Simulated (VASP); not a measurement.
# Lattice of LiErS2, functional by functional, part 2 of 2

Which functional gives which lattice for LiErS2? The starting structure is a computed structure from the Materials Project. The first relaxation on each setting starts from this cell expanded by 3 % in volume.

VASP 6.6.1.

Results so far: PBEsol 19.19 Å³ an atom; LDA 18.57 Å³ an atom.

## (4) Relaxation with PBE

Level of this step: PBE, zero-moment start, 4f electrons in the core; plane waves and PAW (Er_3, S, Li_sv) (VASP).

PBE, the usual starting point, adds the gradient of the density. This run starts from the cell of an earlier relaxation, which isn't shown; the restart sets up the plane waves anew.

Contents of INCAR:

```
SYSTEM = LiErS2
PREC = Accurate
ENCUT = 650
EDIFF = 1E-06
NELM = 100
ISMEAR = 0
SIGMA = 0.03
LREAL = .FALSE.
ALGO = Normal
GGA = PE
NBANDS = 20
ISPIN = 2
MAGMOM = 0 0 0 0
LASPH = .TRUE.
LMAXMIX = 6
LORBIT = 11
LWAVE = .FALSE.
LCHARG = .FALSE.
KPAR = 8
IBRION = 2
NSW = 50
ISIF = 3
EDIFFG = -0.006
```

Contents of POSCAR:

```
LiErS2
1.0
   -3.8731711673      0.0000000000      0.0000000000
    1.9365855836     -3.3542646241      0.0000000000
    1.9365855836      1.1180882080      6.1663948294
Er S Li
1 2 1
Direct
    0.0000000000      0.0000000000      0.0000000000
    0.4992354686      0.7496177343      0.2488532029
    0.5007645314      0.2503822657      0.7511467971
    0.0000000000      0.5000000000      0.5000000000
```

Contents of KPOINTS:

```
Automatic mesh
0
Gamma
8 8 8
0 0 0
```

Potentials, in the order of the species: Er_3, S and Li_sv (PBE family, release 64).

The run is started by

```console
$ mpirun -np 8 vasp_std
```

Output:

```text
[banner, memory and clock lines left out]
running    8 mpi-ranks, on    1 nodes
[...]
[... a notice as in an earlier step ...]

 LDA part: xc-table for (Slater+PW92), standard interpolation
 POSCAR, INCAR and KPOINTS ok, starting setup
[...]
entering main loop
       N       E                     dE             d eps       ncg     rms          rms(c)
DAV:   1     0.129701895669E+03    0.12970E+03   -0.12070E+04  7944   0.137E+03
DAV:   2    -0.107340121012E+02   -0.14044E+03   -0.13428E+03  8772   0.382E+02
DAV:   3    -0.217431738418E+02   -0.11009E+02   -0.10939E+02  9296   0.789E+01
DAV:   4    -0.226128206299E+02   -0.86965E+00   -0.86454E+00  9040   0.135E+01
[...]
DAV:  12    -0.221090989614E+02   -0.27702E-04   -0.23488E-05  8288   0.415E-02    0.407E-02
DAV:  13    -0.221091009392E+02   -0.19779E-05   -0.28737E-06  6688   0.118E-02    0.766E-03
DAV:  14    -0.221091016376E+02   -0.69834E-06   -0.99418E-07  4996   0.123E-02
   1 F= -.22109102E+02 E0= -.22109102E+02  d E =-.221091E+02  mag=    -0.0000
[...]
reached required accuracy - stopping structural energy minimisation
```

Run time: 84 s. Hardware: 8 MPI ranks of AMD EPYC 7R43, shared host; peak memory 3.2 GiB; 11 min of CPU time.

From OUTCAR (step 4):

```text
  Total       -0.0097282     -0.0097282     -0.0212744     -0.0000000      0.0000000      0.0000000
  in kB       -0.1945565     -0.1945565     -0.4254729     -0.0000000      0.0000000      0.0000000
  external PRESSURE =      -0.2715286 kB  Pullay stress =       0.0000000 kB

 POSITION                                       TOTAL-FORCE (eV/Angst)
 -----------------------------------------------------------------------------------
      0.00000      0.00000      0.00000        -0.000000      0.000000      0.000000
     -0.00000     -2.23618      1.53453         0.000000      0.000000     -0.000158
     -0.00000     -0.00000      4.63187        -0.000000     -0.000000      0.000158
      1.93659     -1.11809      3.08320        -0.000000     -0.000000      0.000000
 -----------------------------------------------------------------------------------
    total drift:                                0.000000      0.000000      0.000000

  FREE ENERGIE OF THE ION-ELECTRON SYSTEM (eV)
  ---------------------------------------------------
  free  energy   TOTEN  =       -22.1091016376 eV

  energy  without entropy=      -22.1091016376  energy(sigma->0) =      -22.10910164

 magnetization (x)
# of ion       s       p       d       tot
------------------------------------------
    1       -0.000  -0.000  -0.000  -0.000
    2        0.000   0.000   0.000   0.000
    3        0.000   0.000   0.000   0.000
    4        0.000   0.000   0.000   0.000
--------------------------------------------------
tot          0.000   0.000  -0.000   0.000

[... 2 parts as in an earlier step ...]

[... 2 further parts left out ...]
[key lines of the parts left out:]
E-fermi :   2.8717
```

With PBE the relaxed cell holds 20.028 Å³ an atom, +1.41 % against the starting cell, with a = 3.873 Å and c = 18.499 Å. That is +4.38 % from PBEsol.

## (5) Relaxation with PBEsol + D3(BJ)

D3 with Becke-Johnson damping keeps a finite attraction at short range. This run starts from the cell of an earlier relaxation, which isn't shown; the restart sets up the plane waves anew.

Changes to INCAR since step 4:

```diff
@@ -9,3 +9,4 @@
 ALGO = Normal
-GGA = PE
+GGA = PS
+IVDW = 12
 NBANDS = 20
```

Contents of POSCAR:

```
LiErS2
1.0
   -3.7769350017      0.0000000000      0.0000000000
    1.8884675008     -3.2709216599      0.0000000000
    1.8884675008      1.0903072199      5.9210501173
Er S Li
1 2 1
Direct
    0.0000000000      0.0000000000      0.0000000000
    0.5045861868      0.7522930934      0.2568792803
    0.4954138132      0.2477069066      0.7431207197
    0.0000000000      0.5000000000      0.5000000000
```

KPOINTS is that of step 4.

The run is started by

```console
$ mpirun -np 8 vasp_std
```

Output:

```text
[banner, memory and clock lines left out]
running    8 mpi-ranks, on    1 nodes
[...]
[... a notice as in an earlier step ...]

 [... a notice as in an earlier step ...]

 LDA part: xc-table for (Slater+PW92), standard interpolation
 POSCAR, INCAR and KPOINTS ok, starting setup
[...]
entering main loop
       N       E                     dE             d eps       ncg     rms          rms(c)
DAV:   1     0.127205237254E+03    0.12721E+03   -0.12251E+04  7904   0.140E+03
DAV:   2    -0.125184382890E+02   -0.13972E+03   -0.13390E+03  8700   0.389E+02
DAV:   3    -0.228819011386E+02   -0.10363E+02   -0.10289E+02  9372   0.797E+01
DAV:   4    -0.236314724372E+02   -0.74957E+00   -0.74513E+00  8940   0.132E+01
[...]
DAV:  11    -0.232255674045E+02   -0.34473E-04   -0.10838E-04  8948   0.921E-02    0.455E-02
DAV:  12    -0.232255791792E+02   -0.11775E-04   -0.15860E-05  9108   0.416E-02    0.384E-02
DAV:  13    -0.232255791709E+02    0.82528E-08   -0.20359E-06  4820   0.123E-02
   1 F= -.24476077E+02 E0= -.24476077E+02  d E =-.244761E+02  mag=    -0.0000
[...]
reached required accuracy - stopping structural energy minimisation
```

Run time: 48 s. Hardware: 8 MPI ranks; peak memory 3.1 GiB.

Parts of OUTCAR (step 5):

```text
 Edisp (eV)   -1.25050

  Total       0.00089     0.00089     0.00463     0.00000    -0.00000    -0.00000
  in kB       0.01947     0.01947     0.10146     0.00000    -0.00000    -0.00000
  external pressure =        0.05 kB  Pullay stress =        0.00 kB

 POSITION                                       TOTAL-FORCE (eV/Angst)
 -----------------------------------------------------------------------------------
      0.00000      0.00000      0.00000         0.000000      0.000000      0.000000
      0.00000     -2.18061      1.52100        -0.000000     -0.000000      0.001307
     -0.00000     -0.00000      4.40006         0.000000      0.000000     -0.001307
      1.88847     -1.09031      2.96053         0.000000     -0.000000      0.000000
 -----------------------------------------------------------------------------------
    total drift:                                0.000000      0.000000      0.000000

  FREE ENERGIE OF THE ION-ELECTRON SYSTEM (eV)
  ---------------------------------------------------
  free  energy   TOTEN  =       -24.4760765142 eV

  energy  without entropy=      -24.4760765142  energy(sigma->0) =      -24.47607651

[... 3 parts as in an earlier step ...]

[... 2 further parts left out ...]
[key lines of the parts left out:]
E-fermi :   3.6563
```

With PBEsol + D3(BJ) the relaxed cell holds 18.287 Å³ an atom, -7.40 % against the starting cell, with a = 3.777 Å and c = 17.763 Å. That is -4.69 % from PBEsol.

## (6) Relaxation with r2SCAN

r2SCAN adds the kinetic-energy density, costs more than a GGA and is run with LASPH. This run starts from the cell of an earlier relaxation, which isn't shown; the restart sets up the plane waves anew.

Changes to INCAR since step 5:

```diff
@@ -9,4 +9,4 @@
 ALGO = Normal
-GGA = PS
-IVDW = 12
+METAGGA = R2SCAN
+LASPH = .TRUE.
 NBANDS = 20
@@ -14,3 +14,2 @@
 MAGMOM = 0 0 0 0
-LASPH = .TRUE.
 LMAXMIX = 6
```

Contents of POSCAR:

```
LiErS2
1.0
   -3.8581788975      0.0000000000      0.0000000000
    1.9290894487     -3.3412809376      0.0000000000
    1.9290894487      1.1137603125      6.1332801621
Er S Li
1 2 1
Direct
    0.0000000000      0.0000000000      0.0000000000
    0.4991523726      0.7495761863      0.2487285589
    0.5008476274      0.2504238137      0.7512714411
    0.0000000000      0.5000000000      0.5000000000
```

KPOINTS is that of step 5.

The run is started by

```console
$ mpirun -np 8 vasp_std
```

Output:

```text
[banner, memory and clock lines left out]
running    8 mpi-ranks, on    1 nodes
[...]
[... a notice as in an earlier step ...]

 [... a notice as in an earlier step ...]

 LDA part: xc-table for (None), standard interpolation
 POSCAR, INCAR and KPOINTS ok, starting setup
[...]
entering main loop
       N       E                     dE             d eps       ncg     rms          rms(c)
DAV:   1     0.932663078766E+02    0.93266E+02   -0.12369E+04  7556   0.143E+03
DAV:   2    -0.516859798385E+02   -0.14495E+03   -0.13873E+03  8660   0.397E+02
DAV:   3    -0.636893911796E+02   -0.12003E+02   -0.11915E+02  9304   0.888E+01
DAV:   4    -0.646950508574E+02   -0.10057E+01   -0.99901E+00  9080   0.148E+01
[...]
DAV:  15    -0.608671935095E+02    0.23908E-05   -0.14481E-07  3948   0.102E-02    0.383E-03
DAV:  16    -0.608671954423E+02   -0.19328E-05   -0.78014E-08  3820   0.574E-03    0.925E-04
DAV:  17    -0.608671957577E+02   -0.31535E-06   -0.49879E-08  3868   0.619E-03
[...]
DAV:   1    -0.608673234184E+02   -0.12798E-03   -0.29169E-03  8500   0.533E-01    0.115E-01
DAV:   2    -0.608672440653E+02    0.79353E-04   -0.25841E-04  8492   0.105E-01    0.493E-02
DAV:   3    -0.608672099072E+02    0.34158E-04   -0.51963E-05  8792   0.766E-02    0.202E-02
DAV:   4    -0.608672073948E+02    0.25124E-05   -0.41710E-06  8040   0.218E-02    0.200E-02
DAV:   5    -0.608672100677E+02   -0.26729E-05   -0.78951E-07  5764   0.177E-02    0.310E-03
DAV:   6    -0.608672091228E+02    0.94488E-06   -0.25693E-07  3240   0.704E-03
   2 F= -.60867209E+02 E0= -.60867209E+02  d E =-.133652E-04  mag=    -0.0000
 trial-energy change:   -0.000013  1 .order   -0.000022   -0.000060    0.000017
 step:   0.6300(harm=  0.7782)  dis= 0.00017  next Energy=   -60.867213 (dE=-0.170E-04)
[...]
N       E                     dE             d eps       ncg     rms          rms(c)
DAV:   1    -0.608672242222E+02   -0.14155E-04   -0.41201E-04  8532   0.202E-01    0.432E-02
DAV:   2    -0.608672141851E+02    0.10037E-04   -0.35805E-05  8452   0.391E-02    0.189E-02
DAV:   3    -0.608672135903E+02    0.59476E-06   -0.72539E-06  8792   0.286E-02
   3 F= -.60867214E+02 E0= -.60867214E+02  d E =-.178327E-04  mag=    -0.0000
[...]
reached required accuracy - stopping structural energy minimisation
```

Elapsed: 5.9 min, on 8 MPI ranks; peak memory 3.4 GiB.

Parts of OUTCAR (step 6):

```text
  Total       -0.0052626     -0.0052626      0.0164006     -0.0000000     -0.0000000     -0.0000000
  in kB       -0.1065534     -0.1065534      0.3320657     -0.0000000     -0.0000000     -0.0000000
  external PRESSURE =       0.0396530 kB  Pullay stress =       0.0000000 kB

 POSITION                                       TOTAL-FORCE (eV/Angst)
 -----------------------------------------------------------------------------------
      0.00000     -0.00000      0.00000        -0.000000     -0.000000      0.000000
     -0.00000     -2.22793      1.52639         0.000000      0.000000     -0.002026
     -0.00000     -0.00000      4.60969        -0.000000     -0.000000      0.002026
      1.92944     -1.11396      3.06804        -0.000000     -0.000000      0.000000
 -----------------------------------------------------------------------------------
    total drift:                               -0.000000     -0.000000     -0.000000

  FREE ENERGIE OF THE ION-ELECTRON SYSTEM (eV)
  ---------------------------------------------------
  free  energy   TOTEN  =       -60.8672135903 eV

  energy  without entropy=      -60.8672135903  energy(sigma->0) =      -60.86721359

 magnetization (x)
# of ion       s       p       d       tot
------------------------------------------
    1        0.000   0.000   0.000   0.000
    2       -0.000   0.000   0.000  -0.000
    3       -0.000   0.000   0.000  -0.000
    4       -0.000  -0.000   0.000  -0.000
--------------------------------------------------
tot         -0.000   0.000   0.000   0.000

[... 2 parts as in an earlier step ...]

[... 2 further parts left out ...]
[key lines of the parts left out:]
E-fermi :   2.7787
```

With r2SCAN the relaxed cell holds 19.783 Å³ an atom, +0.17 % against the starting cell, with a = 3.859 Å and c = 18.408 Å. That is +3.10 % from PBEsol.

## (7) Relaxation with r2SCAN + rVV10

rVV10 adds a nonlocal correlation energy for dispersion. This run starts from the cell of an earlier relaxation, which isn't shown and was stopped at its time limit.

Changes to INCAR since step 6:

```diff
@@ -10,2 +10,6 @@
 METAGGA = R2SCAN
+LUSE_VDW = .TRUE.
+IVDW_NL = 2
+BPARAM = 11.95
+CPARAM = 0.0093
 LASPH = .TRUE.
```

Contents of POSCAR:

```
LiErS2
1.0
   -3.8424017783      0.0000000000      0.0000000000
    1.9212008891     -3.3276175516      0.0000000000
    1.9212008891      1.1092058505      6.0912626987
Er S Li
1 2 1
Direct
    0.0000000000      0.0000000000      0.0000000000
    0.5004271803      0.7502135902      0.2506407705
    0.4995728197      0.2497864098      0.7493592295
    0.0000000000      0.5000000000      0.5000000000
```

KPOINTS is that of step 6.

The run is started by

```console
$ mpirun -np 8 vasp_std
```

Output:

```text
[banner, memory and clock lines left out]
running    8 mpi-ranks, on    1 nodes
[...]
[... a notice as in an earlier step ...]

|                                                                             |
|               ----> ADVICE to this user running VASP <----                  |
|                                                                             |
|     You have switched on vdW-DFT.                                           |
|     This routine was written and supplied by Jiri Klimes. We recommend      |
|     that you carefully read and cite the following publications:            |
|       J. Klimes, D.R. Bowler, A. Michelides                                 |
|          J. Phys.: Cond Matt. 22 022201 (2010)                              |
|       J. Klimes, D.R. Bowler, A. Michelides                                 |
|          Phys. Rev. B. 83, 195131 (2011)                                    |
|     and references therein.                                                 |
[...]
Total rVV10 correction in eV:      0.5783571    27.7610862
Total rVV10 correction in eV:      0.5783571    27.7610862
Total rVV10 correction in eV:      0.5783571    27.7610862
DAV:   4    -0.602850243624E+02    0.90155E-07   -0.14232E-06  5324   0.150E-02
Total rVV10 correction in eV:      0.5783492    27.7610862
Total rVV10 correction in eV:      0.5783492    27.7610862
Total rVV10 correction in eV:      0.5783492    27.7610862
Total rVV10 correction in eV:      0.5783492    27.7610862
Total rVV10 correction in eV:      0.5783492    27.7610862
Total rVV10 correction in eV:      0.5783492    27.7610862
Total rVV10 correction in eV:      0.5783492    27.7610862
Total rVV10 correction in eV:      0.5783492    27.7610862
Total rVV10 correction in eV:      0.5783496    27.7610862
Total rVV10 correction in eV:      0.5783496    27.7610862
Total rVV10 correction in eV:      0.5783496    27.7610862
Total rVV10 correction in eV:      0.5783496    27.7610862
Total rVV10 correction in eV:      0.5783496    27.7610862
Total rVV10 correction in eV:      0.5783496    27.7610862
Total rVV10 correction in eV:      0.5783496    27.7610862
Total rVV10 correction in eV:      0.5783496    27.7610862
   3 F= -.60285024E+02 E0= -.60285024E+02  d E =-.942993E-04  mag=     0.0000
[...]
reached required accuracy - stopping structural energy minimisation
```

It took 8.6 min on 8 MPI ranks; peak memory 4.9 GiB; 69 min of CPU time.

From OUTCAR (step 7):

```text
  Total       -0.0094763     -0.0094763      0.0046372     -0.0000000     -0.0000000     -0.0000000
  in kB       -0.1945500     -0.1945500      0.0952034     -0.0000000     -0.0000000     -0.0000000
  external PRESSURE =      -0.0979655 kB  Pullay stress =       0.0000000 kB

 POSITION                                       TOTAL-FORCE (eV/Angst)
 -----------------------------------------------------------------------------------
      0.00000      0.00000      0.00000        -0.000000      0.000000      0.000000
      0.00000     -2.21985      1.52837         0.000000      0.000000     -0.003058
     -0.00000      0.00000      4.56722        -0.000000     -0.000000      0.003058
      1.92245     -1.10993      3.04779        -0.000000     -0.000000      0.000000
 -----------------------------------------------------------------------------------
    total drift:                               -0.000000      0.000000     -0.000000

  FREE ENERGIE OF THE ION-ELECTRON SYSTEM (eV)
  ---------------------------------------------------
  free  energy   TOTEN  =       -60.2850243624 eV

  energy  without entropy=      -60.2850243624  energy(sigma->0) =      -60.28502436

 magnetization (x)
# of ion       s       p       d       tot
------------------------------------------
    1        0.000   0.000  -0.000  -0.000
    2        0.000  -0.000   0.000  -0.000
    3        0.000  -0.000   0.000  -0.000
    4        0.000  -0.000   0.000   0.000
--------------------------------------------------
tot          0.000  -0.000  -0.000  -0.000

[... 2 parts as in an earlier step ...]

[... 2 further parts left out ...]
[key lines of the parts left out:]
E-fermi :   2.9400
```

With r2SCAN + rVV10 the relaxed cell holds 19.510 Å³ an atom, -1.21 % against the starting cell, with a = 3.845 Å and c = 18.287 Å. That is +1.68 % from PBEsol.

## (8) Comparison

```
          level  volume (Å³/atom)  against the starting cell (%)   a (Å)    c (Å)  pressure left (GPa)  core minutes
         PBEsol            19.187                          -2.85  3.8244   18.178                -0.04          69.3
            LDA            18.567                          -5.99  3.7892  17.9177                  0.0          59.9
            PBE            20.028                           1.41  3.8732  18.4992                -0.03          47.6
PBEsol + D3(BJ)            18.287                           -7.4  3.7769  17.7632                  0.0          61.9
         r2SCAN            19.783                           0.17  3.8589  18.4082                  0.0         182.0
 r2SCAN + rVV10             19.51                          -1.21  3.8449  18.2868                -0.01         277.0
```

Core minutes are wall time times ranks, summed over the relaxations behind a row (those for a bulk modulus apart), on shared hosts.

## (9) What came out

| Item | Value |
| --- | --- |
| volume, PBEsol | 19.19 Å³/atom |
| volume, LDA | 18.57 Å³/atom |
| volume, PBE | 20.03 Å³/atom |
| volume, PBEsol + D3(BJ) | 18.29 Å³/atom |
| volume, r2SCAN | 19.78 Å³/atom |
| volume, r2SCAN + rVV10 | 19.51 Å³/atom |

What this shows: Across 6 levels the volume of LiErS2 spans 9.5 %, from 18.29 Å³ an atom (PBEsol + D3(BJ)) to 20.03 Å³ (PBE). Adding D3(BJ) to PBEsol changes the volume by -4.7 %. Adding rVV10 to r2SCAN changes the volume by -1.4 %. All runs keep the symmetry of the start, so they can't find a distortion of lower symmetry. Further runs on this material are not shown.

[Lines on the potential files, build, host, timing and source positions are cut from VASP's logs without a mark.]

[Logs are printed without paths, hosts, clocks, repeated set-up lines and the standing remarks that a program may print on its own settings, such as how far it seeks lower states.]

[Hosts, paths, dates, database ids (printed as entryN), source tags and the programs' standing remarks are cut or masked in the printed files.]
